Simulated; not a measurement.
Converging the k-point mesh: TaCu₃Te₄ (R3m, 8 atoms in the cell)

```
TaCu3Te4
1.0
    5.94193     0.00000     0.00000
    0.00000     5.94193     0.00000
    0.00000     0.00000     5.94193
Ta Cu Te
1 3 4
Direct
  0.00486   0.00486   0.00486
  0.00000   0.50000   0.00000
  0.50000   0.00000   0.00000
  0.00000   0.00000   0.50000
  0.25648   0.74352   0.74352
  0.74352   0.74352   0.25648
  0.74352   0.25648   0.74352
  0.25648   0.25648   0.25648
```

Method of the run: LDA (PW92), default PAW files made with PBE (plane waves).

Base settings: basis.ecutwfc = 420 eV; kpoints.mp_grid.grid = 4 4 4; hamiltonian.xc = lda; hamiltonian.pseudopotentials = {kind: paw} (the program's default PAW files); scf.occupations.method = fixed.

The second cell is the first with its lattice scaled by 0.98.

Only quantities that move along the ladder and can be compared are tabulated.

The count of work is k-points × plane waves × bands × iterations; it is no time. Core times come from one kind of shared machine, to one figure; runs under 30 s give none.

The starting cell comes from a database of computed structures (which also holds hypothetical and non-ambient phases and stackings), without a prior relaxation at this level. Its lattice was rescaled by up to half a per cent. One atom was moved a little off its site on purpose. Spin-orbit coupling is off. In the base run, with a pressure of about -3 GPa the cell is away from its equilibrium volume at this level. The program's pressure includes its estimate of the finite-basis (Pulay) stress.

| kpoints.mp_grid.grid | free energy less the last step's (meV/atom) | energy of the compressed cell less the first (meV/atom) | pressure (GPa) | largest difference of a force vector from the last step's (eV/Å) | gap on the mesh (eV) | count of work / last | core time / last (rough) |
|---|---|---|---|---|---|---|---|
| 1 1 1 | 497.99 | 8.80 | -1.17 | 1.512 | 1.806 | 0.0066 | – |
| 2 2 2 | 22.48 | -7.89 | -2.98 | 0.010 | 1.083 | 0.021 | – |
| 3 3 3 | 0.67 | -10.61 | -3.24 | 0.011 | 1.507 | 0.032 | – |
| 4 4 4 | 0.14 | -10.64 | -3.25 | 0.000 | 1.097 | 0.069 | – |
| 5 5 5 | 0.02 | -10.68 | -3.25 | 0.000 | 1.290 | 0.10 | – |
| 6 6 6 | 0.00 | -10.67 | -3.25 | 0.000 | 1.096 | 0.17 | 0.2 |
| 7 7 7 | 0.00 | -10.67 | -3.25 | 0.000 | 1.199 | 0.23 | 0.4 |
| 8 8 8 | 0.00 | -10.67 | -3.25 | 0.000 | 1.096 | 0.34 | 0.3 |
| 9 9 9 | 0.00 | -10.68 | -3.25 | 0.000 | 1.159 | 0.45 | 0.5 |
| 10 10 10 | 0.00 | -10.68 | -3.25 | 0.000 | 1.096 | 0.61 | 0.7 |
| 11 11 11 | 0.00 | -10.67 | -3.25 | 0.000 | 1.139 | 0.77 | 0.7 |
| 12 12 12 | 0.00 | -10.68 | -3.25 | 0.000 | 1.096 | 1.0 | 1 |

Coarsest kpoints.mp_grid.grid that holds the energy of the compressed cell less the first within 2 meV/atom of the last step, with all finer ones: 3 3 3, at 0.032 of the last step's count of work; the step before is off by 2.8 meV/atom.

Coarsest kpoints.mp_grid.grid that holds the forces within 0.02 eV/Å of the last step, with all finer ones: 2 2 2, at 0.021 of the last step's count of work; the step before is off by 1.5 eV/Å.

Coarsest kpoints.mp_grid.grid that holds the free energy within 0.5 meV/atom of the last step, with all finer ones: 4 4 4, at 0.069 of the last step's count of work; the step before is off by 0.67 meV/atom.

The gap on the mesh jumps up and down from mesh to mesh; it is no smooth measure of convergence.

Keys are those of the program.
